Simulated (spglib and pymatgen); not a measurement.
```cif
data_O18TlW6
_chemical_formula_sum 'Tl1 W6 O18'
_space_group_name_H-M_alt 'P6/mmm'
_space_group_IT_number 191
_space_group_name_Hall '-P 6 2'
_cell_length_a 7.40927
_cell_length_b 7.40927
_cell_length_c 7.61520
_cell_angle_alpha 90.000
_cell_angle_beta 90.000
_cell_angle_gamma 120.000
loop_
_atom_site_label
_atom_site_type_symbol
_atom_site_symmetry_multiplicity
_atom_site_Wyckoff_symbol
_atom_site_fract_x
_atom_site_fract_y
_atom_site_fract_z
_atom_site_occupancy
Tl1 Tl 1 b 0.00000 0.00000 0.50000 1
W1 W 6 i 0.50000 0.50000 0.24942 1
O1 O 12 o 0.21263 0.42526 0.25157 1
O2 O 3 g 0.50000 0.50000 0.50000 1
O3 O 3 f 0.00000 0.50000 0.00000 1
```

Q: Do the factor-group analysis of the Γ-point phonons.

A: Point group 6/mmm, 25 atoms in the primitive cell, 75 modes. Γ = 3A1g + A2g + 3B1g + 2B2g + 5E1g + 4E2g + A1u + 6A2u + 4B1u + 5B2u + 10E1u + 6E2u. Acoustic: A2u + E1u. IR active: 5A2u + 9E1u. Raman active: 3A1g + 5E1g + 4E2g. Silent: A2g + 3B1g + 2B2g + A1u + 4B1u + 5B2u + 6E2u. (Labels as in phonopy's character tables, standard setting.)

Coordinates from mp-33436 of the Materials Project (computed, not measured). By spglib and pymatgen, symprec 0.01 Å.
